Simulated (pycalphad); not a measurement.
An equivalent pycalphad script:

```python
from pycalphad import Database, equilibrium, calculate, variables as v
import numpy as np
db = Database('COST507.tdb')
comps = ['MG', 'ZN', 'CU', 'VA']
phases = ['BCC_B2', 'CUMG2', 'CUZN_GAMMA', 'FCC_A1', 'HCP_A3', 'HCP_ZN', 'LAVES_C14', 'LAVES_C15', 'LAVES_C36', 'LIQUID', 'MG2ZN11', 'MG2ZN3', 'MG7ZN3', 'MGZN', 'MGZN2']
eq = equilibrium(db, comps, phases, {v.X('ZN'): 0.0393, v.X('CU'): 0.0047, v.T: np.arange(1050, 349, -20), v.P: 101325, v.N: 1}, output=['HM', 'SM'])
```

CALPHAD calculation (pycalphad, COST 507 light-alloy database (1999)), 1 atm. The data set is of 1999 and partly superseded. Phase fractions are per mole of atoms. Diffusion is slow at the low end, where real alloys seldom reach equilibrium.

Results at three of the temperatures:

```
T = 630.00 K, P = 101325 Pa, N = 1 mol of atoms
G = -25426 J/mol, H = 8330 J/mol, S = 53.58 J/(mol K)  (SER reference)
chemical potentials (J/mol): Mg -24332, Zn -46968, Cu -67988
phase             fraction      x(Mg)      x(Zn)      x(Cu)
HCP_A3              0.9663     0.9776     0.0224   5.27e-06
LAVES_C36           0.0337     0.3354     0.5253     0.1393
```

```
T = 490.00 K, P = 101325 Pa, N = 1 mol of atoms
G = -18419 J/mol, H = 4248 J/mol, S = 46.26 J/(mol K)  (SER reference)
chemical potentials (J/mol): Mg -17373, Zn -38819, Cu -60621
phase             fraction      x(Mg)      x(Zn)      x(Cu)
HCP_A3              0.9374     0.9898     0.0102   1.41e-07
MGZN                0.0500     0.4800     0.4587     0.0613
LAVES_C36           0.0126     0.3338     0.5367     0.1296
```

```
T = 450.00 K, P = 101325 Pa, N = 1 mol of atoms
G = -16616 J/mol, H = 3127 J/mol, S = 43.87 J/(mol K)  (SER reference)
chemical potentials (J/mol): Mg -15580, Zn -36850, Cu -58008
phase             fraction      x(Mg)      x(Zn)      x(Cu)
HCP_A3              0.9297     0.9928     0.0072   4.03e-08
MGZN                0.0653     0.4800     0.4581     0.0619
LAVES_C36           0.0050     0.3336     0.5350     0.1315
```

Changes of the phase set, refined by bisection:

```tsv
T (K)	phases above	phases below
887.6	liquid	hcp + liquid
699.2	hcp + liquid	hcp + LAVES_C15 + liquid
678.2	hcp + LAVES_C15 + liquid	hcp + LAVES_C36 + liquid
664.7	hcp + LAVES_C36 + liquid	hcp + LAVES_C36
583.4	hcp + LAVES_C36	hcp + LAVES_C36 + MGZN
418.0	hcp + LAVES_C36 + MGZN	hcp + MGZN
```

Database names, with the compositions (at.%) that they take in these runs: LAVES_C15: Zn 44 Mg 34 Cu 23; LAVES_C36: Zn 51-54 Mg 33 Cu 13-16; MGZN: Mg 48 Zn 46 Cu 6. HCP_A3 is hcp.
